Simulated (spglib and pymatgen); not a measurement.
Simulated powder pattern, Cu Kα, λ = 1.54184 Å (kinematic, ideal powder, no thermal factors, no anomalous dispersion; the 14 strongest lines at most, above 1 %, up to 2θ = 90°):

```csv
2θ (°),I/Imax (%)
14.21,70
18.09,41
19.16,34
21.52,43
28.65,51
29.09,100
31.37,50
32.72,23
45.66,23
48.22,23
48.59,40
52.12,33
55.68,15
68.58,12
```

Task: To which candidate does the pattern belong?
(A) SiS2, Ibam (No. 72), a = 5.7494 Å, b = 9.8209 Å, c = 5.5487 Å, α = β = γ = 90.00°
(B) Si2Ni, Fm-3m (No. 225), a = b = c = 5.3863 Å, α = β = γ = 90.00°
(C) SiS2, P2₁/c (No. 14), a = 6.4240 Å, b = 7.9469 Å, c = 5.8796 Å, α = γ = 90.00°, β = 104.07°
(D) HgS, F-43m (No. 216), a = b = c = 5.9393 Å, α = β = γ = 90.00°

Result: C, SiS2, P2₁/c (No. 14), a = 6.4240 Å, b = 7.9469 Å, c = 5.8796 Å, α = γ = 90.00°, β = 104.07°

Other candidates: Si2Ni, DFT-relaxed, Materials Project mp-2291; SiS2, DFT-relaxed, Materials Project mp-1602; HgS, DFT-relaxed, Materials Project mp-1123.

Coordinates from mp-1095294 of the Materials Project (computed, not measured). Analysis: spglib and pymatgen, 0.01 Å.
